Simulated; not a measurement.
## Relaxing random alloy of the MnP-type NiSi-NiGe line, x = 0.25 (64 atoms)

Aim: bring random alloy of the MnP-type NiSi-NiGe line, x = 0.25 (64 atoms) to a nearby minimum of the energy and see what moves.

Calculated with an electronic-structure code; Kohn-Sham DFT, PBE, PAW (set soft_2), plane waves.

### Step 1. The structure

The cell holds 64 atoms: 32 Ni, 24 Si and 8 Ge. Cell: a = 10.495 Å, b = 6.755 Å, c = 11.370 Å, α = 90.0°, β = 90.0°, γ = 90.0°. It derives from SiNi (MnP-type NiSi-NiGe) and NiGe, repeated 2×2×2. MnP-type NiSi-NiGe: 64 atoms, 8 of 32 Si sites given to Ge at random, cell and internal coordinates interpolated linearly between the end members (Vegard's rule); not relaxed, displaced by a Gaussian of 0.02 Å. Lattice constants are starting values near those of PBE.

Limits known from the start: The host structure and its lattice constant were typed by rule, without a check against the phase diagram. The main run has no spin polarisation, so moments on Ni can't form in it, and no Hubbard term.

### Step 2. Single point at the start

The forces at the start show how far the geometry lies from a minimum of this functional.

input.yaml

```yaml
crystal:
  lattice:
    - [10.495, 0.0, 0.0]
    - [0.0, 6.755, 0.0]
    - [0.0, 0.0, 11.37]
  atoms:
    - { symbol: Ni, position: [0.007, 0.12319, 0.09282] }
    - { symbol: Ni, position: [0.24406, 0.37756, 0.3397] }
    - { symbol: Ni, position: [0.49943, 0.37275, 0.40681] }
    - { symbol: Ni, position: [0.25342, 0.12933, 0.15263] }
    - { symbol: Si, position: [0.08889, 0.12386, 0.29529] }
    - { symbol: Si, position: [0.1584, 0.37449, 0.04176] }
    - { symbol: Si, position: [0.41058, 0.37673, 0.20476] }
    - { symbol: Si, position: [0.34168, 0.12767, 0.45758] }
    - { symbol: Ni, position: [0.00562, 0.12298, 0.59353] }
    - { symbol: Ni, position: [0.24432, 0.37421, 0.84468] }
    - { symbol: Ni, position: [0.49478, 0.37383, 0.90504] }
    - { symbol: Ni, position: [0.25229, 0.12301, 0.65623] }
    - { symbol: Ge, position: [0.08737, 0.12569, 0.79622] }
    - { symbol: Si, position: [0.16191, 0.37443, 0.54174] }
    - { symbol: Si, position: [0.40908, 0.38001, 0.70679] }
    - { symbol: Si, position: [0.33829, 0.12557, 0.96039] }
    - { symbol: Ni, position: [0.00413, 0.62683, 0.09428] }
    - { symbol: Ni, position: [0.24543, 0.87162, 0.34314] }
    - { symbol: Ni, position: [0.4957, 0.87674, 0.40773] }
    - { symbol: Ni, position: [0.25567, 0.62585, 0.15781] }
    - { symbol: Si, position: [0.08806, 0.62871, 0.2942] }
    - { symbol: Ge, position: [0.15993, 0.87645, 0.04317] }
    - { symbol: Si, position: [0.41266, 0.8795, 0.21054] }
    - { symbol: Si, position: [0.33684, 0.62072, 0.45581] }
    - { symbol: Ni, position: [0.0042, 0.62759, 0.59431] }
    - { symbol: Ni, position: [0.24225, 0.87409, 0.84521] }
    - { symbol: Ni, position: [0.49654, 0.87726, 0.90586] }
    - { symbol: Ni, position: [0.25352, 0.62555, 0.65697] }
    - { symbol: Ge, position: [0.08988, 0.62535, 0.79212] }
    - { symbol: Ge, position: [0.16122, 0.87536, 0.54529] }
    - { symbol: Si, position: [0.41278, 0.87555, 0.70604] }
    - { symbol: Ge, position: [0.33828, 0.62625, 0.95684] }
    - { symbol: Ni, position: [0.50324, 0.12513, 0.09266] }
    - { symbol: Ni, position: [0.74743, 0.37368, 0.3459] }
    - { symbol: Ni, position: [0.99687, 0.37676, 0.40432] }
    - { symbol: Ni, position: [0.75422, 0.12719, 0.15457] }
    - { symbol: Si, position: [0.58899, 0.1251, 0.29088] }
    - { symbol: Si, position: [0.6611, 0.37751, 0.04179] }
    - { symbol: Si, position: [0.91117, 0.37111, 0.20663] }
    - { symbol: Si, position: [0.83642, 0.12832, 0.45742] }
    - { symbol: Ni, position: [0.50385, 0.1227, 0.59599] }
    - { symbol: Ni, position: [0.74985, 0.3695, 0.84592] }
    - { symbol: Ni, position: [0.9992, 0.376, 0.90414] }
    - { symbol: Ni, position: [0.75555, 0.12446, 0.65519] }
    - { symbol: Si, position: [0.58716, 0.12663, 0.79469] }
    - { symbol: Si, position: [0.65931, 0.37654, 0.54129] }
    - { symbol: Si, position: [0.91203, 0.37514, 0.70637] }
    - { symbol: Si, position: [0.83931, 0.12757, 0.95802] }
    - { symbol: Ni, position: [0.50491, 0.62541, 0.09389] }
    - { symbol: Ni, position: [0.74728, 0.87569, 0.34495] }
    - { symbol: Ni, position: [0.99551, 0.86779, 0.40808] }
    - { symbol: Ni, position: [0.75807, 0.62631, 0.15607] }
    - { symbol: Si, position: [0.58924, 0.62465, 0.29333] }
    - { symbol: Si, position: [0.65836, 0.87347, 0.04155] }
    - { symbol: Ge, position: [0.91097, 0.87412, 0.20757] }
    - { symbol: Si, position: [0.83917, 0.62792, 0.45708] }
    - { symbol: Ni, position: [0.50807, 0.61939, 0.59261] }
    - { symbol: Ni, position: [0.74782, 0.88249, 0.84331] }
    - { symbol: Ni, position: [0.99618, 0.87433, 0.90859] }
    - { symbol: Ni, position: [0.75335, 0.62701, 0.65569] }
    - { symbol: Ge, position: [0.58707, 0.62593, 0.79419] }
    - { symbol: Ge, position: [0.66296, 0.87467, 0.54221] }
    - { symbol: Si, position: [0.91157, 0.87571, 0.70719] }
    - { symbol: Si, position: [0.83936, 0.62844, 0.95735] }
kpoints:
  mp_grid: { grid: [2, 3, 2] }
hamiltonian:
  xc: pbe
scf:
  occupations: { method: fermi_dirac, width: 0.1 }
output:
  forces: true
```

On the command line:

```
> dft run input.yaml --threads 6 --pin off --max-ram 102400MiB --backend cuda --events-out ev --progress --plain --runs-dir out
```

Numbers of over 12 decimals in the logs are rounded to 6 here.

Output:

```text
Engine: dft, x86_64-unknown-linux-gnu
Pseudopotentials: kind: paw
Pseudopotential: Ni, paw, valence charge 18, recommended cutoff 420 eV (normal), Ni.paw
Pseudopotential: Si, paw, valence charge 4, recommended cutoff 420 eV (normal), Si.paw
Pseudopotential: Ge, paw, valence charge 14, recommended cutoff 420 eV (normal), Ge.paw
Functional definition: PBE
  parameter kappa = 0.804
  parameter beta = 0.066725
  exchange = pbe_x(kappa = kappa, mu = beta*pi^2/3)
  correlation = pbe_c(beta = beta)
concurrent solve slots: 4 of 6 are kept, ahead of what memory takes: no pass of the eigensolver takes more rounds on 4
device memory: the entry about to start is reckoned to put 15.1 GiB on a device that reports 70.6 GiB free
GPU FFT provider: cuFFT
GPU libraries: cuBLAS 13.8.2, cuFFT 12.4.0, cuSOLVER 12.3.4
Crystal: 64 atoms, lattice volume = 806.062 Å³
Basis set: ecut = 420 eV, 15741 PW (Γ), exchange–correlation on 144×96×160 points (8 copies of the dense FFT grid, shifted against one another)
Bands: 456, of which v1, the nominal top of the filled ones, is band 392 counted from 1 (391 counted from 0)
Symmetry: 1 space group operations
Space group: P1 (ITA 1), of the structure as read, at distance tolerance 9.3e-5 Å
k-points: 8 of 12 (time reversal used)
Non-local potential: Ni, projectors of the file, l = 0: 3, l = 1: 2, l = 2: 3, l = 3: 1
Non-local potential: Si, projectors of the file, l = 0: 2, l = 1: 2, l = 2: 2
Non-local potential: Ge, projectors of the file, l = 0: 2, l = 1: 2, l = 2: 3, l = 3: 1
PAW form: soft (Blöchl's): semilocal exchange-correlation on the pseudo side does not see the compensation charge
PAW one-centre angular grid: Ni, 590 points (default); XC on 64 Gauss nodes
PAW one-centre angular grid: Si, 110 points (default); XC on 64 Gauss nodes
PAW one-centre angular grid: Ge, 590 points (default); XC on 64 Gauss nodes
Initial density: superposition of atomic densities (neutral atoms: chi_scale 0, normalization atom), corrected by the library's trained network
Initial wavefunctions: pseudopotential atomic-orbital guess
GPU buffer pool allocated for 276480 grid points (all kernels)
GPU transforms: local potential and band sums: pruned to the plane-wave sphere, on 72×45×75
Functional: x = pbe(κ = 0.804, μ = 0.219515), c = pbe(β = 0.066725)
SCF iter   1: F=—  HF=-236518.418190 eV  |F-HF|=—  |Δ(HF+E_count)|=         —  Δρ=4.34e-3  dr2=6.80e-2  ethr=1.77e-3  ⟨swp⟩=5.8  Hψ=13145  notcnv=0  defer=52
preconditioner: auto → Kerker (q_TF=auto, 2.716 Å⁻¹)  [metal: Δε(μ)=0.155 eV  Ē_g=9.678 eV  σ=0.100 eV  W_gap=0.36  n_scr=272 (ndim 8)  ℏωp=30.1 eV  f_vac=0.000  D(μ)=14.83/eV (n_scr^D=74)]
SCF iter   2: F=—  HF=-236518.409440 eV  |F-HF|=—  |Δ(HF+E_count)|=   8.75e-3  Δρ=2.10e-3  dr2=2.29e-2  ethr=8.67e-6  ⟨swp⟩=2.0  Hψ=6366  notcnv=0  defer=68
SCF iter   3: F=—  HF=-236518.413705 eV  |F-HF|=—  |Δ(HF+E_count)|=   4.27e-3  Δρ=6.11e-4  dr2=4.32e-3  ethr=2.92e-6  ⟨swp⟩=2.1  Hψ=4728  notcnv=0  defer=68
SCF iter   4: F=—  HF=-236518.418177 eV  |F-HF|=—  |Δ(HF+E_count)|=   4.47e-3  Δρ=1.59e-4  dr2=9.54e-4  ethr=5.51e-7  ⟨swp⟩=2.6  Hψ=5071  notcnv=0  defer=68
SCF iter   5: F=—  HF=-236518.408119 eV  |F-HF|=—  |Δ(HF+E_count)|=   1.01e-2  Δρ=6.66e-5  dr2=1.07e-4  ethr=1.22e-7  ⟨swp⟩=1.9  Hψ=3506  notcnv=0  defer=68
SCF iter   6: F=—  HF=-236518.414199 eV  |F-HF|=—  |Δ(HF+E_count)|=   6.08e-3  Δρ=4.41e-5  dr2=2.56e-5  ethr=1.37e-8  ⟨swp⟩=2.0  Hψ=4905  notcnv=0  defer=68
SCF iter   7: F=—  HF=-236518.414146 eV  |F-HF|=—  |Δ(HF+E_count)|=   5.38e-5  Δρ=1.51e-5  dr2=2.91e-6  ethr=3.26e-9  ⟨swp⟩=2.6  Hψ=5783  notcnv=0  defer=68
SCF iter   8: F=—  HF=-236518.414145 eV  |F-HF|=—  |Δ(HF+E_count)|=   3.34e-7  Δρ=4.62e-6  dr2=3.94e-7  ethr=3.71e-10  ⟨swp⟩=2.0  Hψ=5559  notcnv=0  defer=68
SCF iter   9: F=-236518.414145 eV  HF=-236518.414145 eV  |F-HF|=1.04e-7  |Δ(HF+E_count)|=   2.45e-8  Δρ=2.59e-6  dr2=8.21e-8  ethr=1.28e-11  ⟨swp⟩=4.0  Hψ=11198  notcnv=0
SCF 1 converged in 9 iterations: F = -236518.414145 eV  dr2 = 8.21e-8
  greatest PAW one-centre occupation: 1.001 electrons in one spin orbital (limit 2), on the Ni atom at site 25 (counted from 0), in its partial waves of l = 1
SCF converged after 9 iterations
Free energy (F): -236518.414145 eV
Harris-Foulkes:  -236518.414145 eV  (|F-HF|=1.04e-7)
Internal energy: -236517.892549 eV  (E = F + TS)
E sigma→0 (E₀):  -236518.153347 eV
Entropy (-TS):   -0.521596 eV (-8.150 meV/atom)
Fermi energy:    14.656525 eV
--- Per-component energies (eV) ---
  E_band       = -11149.283242
  E_kinetic    = 11020.585144
  E_local      = -160194.747125  (includes V_loc(G=0)·N_el)
  E_nonlocal   = 24278.335511
  E_hartree    = 69190.928354
  E_xc         = -4699.441992
  E_vxc        = -5216.178700  (∫ρ·V_xc dr)
  E_paw        = -80637.212927  (= ΣΔE_a)
  E_vpaw       = -19419.078285  (= ΣTr[D̂ρ^β])
  E_aug_tail   = 0.019842  (compensation charges beyond the density's cutoff)
  E_ewald      = -95476.359356
  E_smearing   = -0.521596  (= −TS)
  E_closure    = -0.000000  (closes the sum)
  Σ components = -236518.414145   (vs F -236518.414145, Δ=0.00e0)
--- Forces (eV/Å), atoms counted from 1 ---
  atom   1  Ni    -0.48584176     0.73359407     0.04720508
  atom   2  Ni     0.25133599    -0.21960783     0.36815181
  atom   3  Ni    -0.32773406     0.07544340    -0.30273307
  atom   4  Ni     0.19326141     0.19967330     0.74611145
  atom   5  Si     0.33605276     0.10522908    -0.26012545
  atom   6  Si    -0.04382432     0.13767788     0.16475045
  atom   7  Si    -0.07411019    -0.05058040     0.38114548
  atom   8  Si    -0.02049474     0.06008733    -0.03900411
  atom   9  Ni    -0.71076909     0.45677288    -0.23431703
  atom  10  Ni     0.58084635    -0.35121023    -0.08279603
  atom  11  Ni     0.10386508    -0.53161189     0.33992030
  atom  12  Ni     0.72581481     0.58181244    -0.00861283
  atom  13  Ge     0.36801965    -0.19345910    -0.50682690
  atom  14  Si    -0.17220597    -0.00630612    -0.19757080
[...]
atom  63  Si    -0.47460065    -0.00748267     0.11686581
  atom  64  Si     0.07724001    -0.11471255     0.10904976
  max |Σ_I F_I| component: 1.86e-5 eV/Å
```

It took 7 s on 1 × NVIDIA H100 80GB HBM3 with 6 threads of AMD EPYC 7R13 (Zen 3), shared host; peak memory 1.3 GiB; 9.1 s of CPU time.

That memory is the host's; the program planned up to 15.1 GiB on the GPU.

The run gave:

| Property | Result |
| --- | --- |
| free energy | -236518.4141 eV |
| free energy per atom | -3695.6002 eV/atom |
| SCF cycles | 9 |
| r.m.s. force component | 0.3441 eV/Å |
| longest force | 1.291 eV/Å |
| Fermi energy | 14.66 eV |

The r.m.s. force component of 0.34 eV/Å sets the starting point.

Length of the force by element:

```
element  coordination  atoms  mean length of the force (eV/Å)  spread   least   most
     Ge           all      8                            0.419   0.181   0.146  0.691
     Ni           all     32                            0.653   0.289   0.171   1.29
     Si           all     24                            0.404   0.188  0.0745  0.729
```

### Step 3. Cell and atoms relaxed

Cell and atoms are freed together, to release stress as well as forces.

Edit input.yaml of step 2 so:

```diff
@@ -15 +15,5 @@
   forces: true
+relax:
+  f_tol: 0.04
+  max_steps: 150
+  cell: {}
```

Output:

```text
[...]
GPU FFT provider: cuFFT
GPU libraries: cuBLAS 13.8.2, cuFFT 12.4.0, cuSOLVER 12.3.4
Crystal: 64 atoms, lattice volume = 806.062 Å³
Basis set: ecut = 420 eV, 15741 PW (Γ), exchange–correlation on 144×96×160 points (8 copies of the dense FFT grid, shifted against one another)
Bands: 471, of which v1, the nominal top of the filled ones, is band 392 counted from 1 (391 counted from 0)
Symmetry: 1 space group operations
[...]
k-points: 8 of 12 (time reversal used)
[...]
GPU buffer pool allocated for 276480 grid points (all kernels)
[...]
SCF iter   1: F=—  HF=-236518.417501 eV  |F-HF|=—  |Δ(HF+E_count)|=         —  Δρ=4.34e-3  dr2=6.83e-2  ethr=1.77e-3  ⟨swp⟩=5.4  Hψ=13514  notcnv=0  defer=115
[...]
SCF iter  10: F=-236518.414145 eV  HF=-236518.414145 eV  |F-HF|=2.27e-8  |Δ(HF+E_count)|=   2.40e-8  Δρ=1.42e-6  dr2=2.03e-8  ethr=1.28e-11  ⟨swp⟩=4.0  Hψ=10387  notcnv=0
SCF 1 converged in 10 iterations: F = -236518.414145 eV  dr2 = 2.03e-8
[...]
relax step   1: F+E_penalty+E_count = -236518.41414527 eV  Δ(F+E_penalty+E_count) = +0.000e0 eV  max|allowed force component| = 1.004e0 eV/Å  Δτ_max = 0.0000 Å  P = -0.013 GPa  Ω = 806.062 Å³  (10 SCF iters, dr2 threshold 1.00e-7 eV, accepted)
[...]
relax step   2: F+E_penalty+E_count = -236519.09947094 eV  Δ(F+E_penalty+E_count) = -6.853e-1 eV  max|allowed force component| = 6.147e-1 eV/Å  Δτ_max = 0.0517 Å  P = -0.197 GPa  Ω = 806.489 Å³  energy of the carried Pulay correction = -1.301e-4 eV  (8 SCF iters, dr2 threshold 6.40e-6 eV, accepted)
[...]
relax step   3: F+E_penalty+E_count = -236519.50129509 eV  Δ(F+E_penalty+E_count) = -4.018e-1 eV  max|allowed force component| = 7.317e-2 eV/Å  Δτ_max = 0.1075 Å  P = +0.193 GPa  Ω = 805.126 Å³  energy of the carried Pulay correction = +2.854e-4 eV  (8 SCF iters, dr2 threshold 6.40e-6 eV, accepted)
[...]
relax step   4: F+E_penalty+E_count = -236519.51052226 eV  Δ(F+E_penalty+E_count) = -9.227e-3 eV  max|allowed force component| = 1.932e-2 eV/Å  Δτ_max = 0.0158 Å  P = +0.082 GPa  Ω = 805.880 Å³  energy of the carried Pulay correction = +5.525e-5 eV  (8 SCF iters, dr2 threshold 3.35e-7 eV, accepted)
[...]
relax step   5: F+E_penalty+E_count = -236519.51095695 eV  Δ(F+E_penalty+E_count) = -4.347e-4 eV  max|allowed force component| = 6.752e-3 eV/Å  Δτ_max = 0.0045 Å  P = +0.022 GPa  Ω = 806.045 Å³  energy of the carried Pulay correction = +4.942e-6 eV  (7 SCF iters, dr2 threshold 5.50e-8 eV, accepted)
[...]
relax step   6: F+E_penalty+E_count = -236519.51105167 eV  Δ(F+E_penalty+E_count) = -9.472e-5 eV  max|allowed force component| = 1.755e-3 eV/Å  Δτ_max = 0.0013 Å  P = -0.020 GPa  Ω = 806.309 Å³  energy of the carried Pulay correction = -7.526e-5 eV  (7 SCF iters, dr2 threshold 9.39e-9 eV, accepted)
[...]
relax step   7: F+E_penalty+E_count = -236519.51185245 eV  Δ(F+E_penalty+E_count) = -8.008e-4 eV  max|allowed force component| = 1.802e-3 eV/Å  Δτ_max = 0.0000 Å  P = -0.019 GPa  Ω = 806.309 Å³  stress off target by 2.64e-2 GPa  SCF on the basis re-selected at this cell (its energy is not comparable with the rows above)  (6 SCF iters)
basis re-selected at this cell: Δ(F+E_penalty+E_count) = -8.008e-4 eV, ΔP = +0.001 GPa vs the last step (what re-selecting the basis moved, of the pressure what is left beyond the Pulay correction that the steps carried, after the strain that the cell walked since its last selection, [...]
SCF converged after 6 iterations
Free energy (F): -236519.511852 eV
[...]
Internal energy: -236519.054114 eV  (E = F + TS)
E sigma→0 (E₀):  -236519.282983 eV
Entropy (-TS):   -0.457738 eV (-7.152 meV/atom)
Fermi energy:    14.710565 eV
[...]
--- Forces (eV/Å), atoms counted from 1 ---
  atom   1  Ni    -0.00029365    -0.00001621     0.00056199
  atom   2  Ni    -0.00028042     0.00037257     0.00066186
  atom   3  Ni     0.00012381    -0.00008523    -0.00055839
  atom   4  Ni    -0.00039732    -0.00017601    -0.00060739
  atom   5  Si     0.00061914    -0.00057873     0.00042418
  atom   6  Si    -0.00075988     0.00102163    -0.00012878
  atom   7  Si    -0.00005721     0.00016931     0.00001526
  atom   8  Si     0.00063570     0.00032583    -0.00008556
  atom   9  Ni     0.00012265    -0.00008226     0.00046818
  atom  10  Ni     0.00051810    -0.00044589     0.00082631
  atom  11  Ni     0.00063242    -0.00058281    -0.00064700
  atom  12  Ni     0.00028671    -0.00002725    -0.00133568
  atom  13  Ge     0.00083425    -0.00021141    -0.00020165
  atom  14  Si    -0.00033061     0.00019710     0.00057920
[...]
atom  63  Si    -0.00002023     0.00004166    -0.00111793
  atom  64  Si     0.00078475    -0.00066105     0.00078710
  max |Σ_I F_I| component: 6.31e-7 eV/Å
--- Stress (GPa, compression-positive) ---
       -0.006762       0.000740      -0.000144
        0.000740      -0.025867      -0.001159
       -0.000144      -0.001159      -0.023975
  P = ⅓ Tr σ = -0.0189 GPa (-0.189 kbar)
--- Band table (eV; the first three rows and the last of 8) ---
[...]
--- Relaxed structure (6 steps of the walk, 6 accepted, 1 SCFs on fresh bases) ---
  F+E_penalty+E_count = -236519.51185245 eV   max|allowed force component| = 1.802e-3 eV/Å   (the final SCF, on the basis selected at the relaxed cell)
  cell:  # Å, volume = 806.3086 Å³
    - [10.611826, 0.000126035, 0.000468827]
    - [8.112120067161565e-5, 6.621650, 0.000654601]
    - [0.000507914, 0.00110182, 11.474796]
  atoms:
    - { symbol: Ni, position: [0.00265035, 0.141652, 0.095398] }
    - { symbol: Ni, position: [0.247502, 0.374862, 0.344716] }
    - { symbol: Ni, position: [0.497225, 0.375039, 0.404907] }
    - { symbol: Ni, position: [0.256065, 0.133442, 0.158175] }
[...]
- { symbol: Si, position: [0.838063, 0.623735, 0.961694] }
```

Elapsed: 30 s, on 1 × NVIDIA H100 80GB HBM3 with 6 threads; peak memory 1.5 GiB.

That memory is the host's; the program planned up to 15.5 GiB on the GPU.

The program notes that the band table was not solved further than the SCF left it.

Step by step:

```
step  energy less that of the first step (eV)  largest force component (eV/Å)  pressure (GPa)  volume (Å³)
   1                                   0.0000                          1.0040           -0.01       806.06
   2                                  -0.6853                          0.6147           -0.20       806.49
   3                                  -1.0872                          0.0732            0.19       805.13
   4                                  -1.0964                          0.0193            0.08       805.88
   5                                  -1.0968                          0.0068            0.02       806.05
   6                                  -1.0969                          0.0018           -0.02       806.31
  7*                                  -1.0977                          0.0018           -0.02       806.31
```

Relaxation steps marked * repeat the geometry before them on a plane-wave basis chosen anew for their cell, so energy and pressure can jump there.

```
     cell as run  before   after  change
           a (Å)  10.495  10.612  +1.1 %
           b (Å)   6.755   6.622  -2.0 %
           c (Å)  11.370  11.475  +0.9 %
           α (°)   90.00   89.99  -0.0 %
volume (Å³/atom)   12.59   12.60  +0.0 %
```

The atoms that moved most (Å, as changes of fractional coordinates times the final cell):

```
atom      dx      dy      dz  length
Ni26   0.128   0.067  -0.037   0.149
 Ni1  -0.046   0.122   0.030   0.134
Si45   0.061  -0.006  -0.108   0.125
Ni17  -0.024  -0.117   0.004   0.119
Ni11   0.046  -0.100   0.015   0.111
Ni27   0.040   0.100   0.001   0.108
Ni52  -0.091  -0.052  -0.019   0.106
Si39  -0.033   0.031   0.092   0.102
```

The relaxation changed the energy by -17.2 meV/atom, and atoms moved by 0.073 Å r.m.s., 0.15 Å at most.

[end of part 1 of 2]

[Logs are printed without paths, hosts, clocks, repeated set-up lines and the standing remarks that a program may print on its own settings, such as how far it seeks lower states.]

[Hosts, paths, dates, database ids (printed as entryN), source tags and the programs' standing remarks are cut or masked in the printed files.]
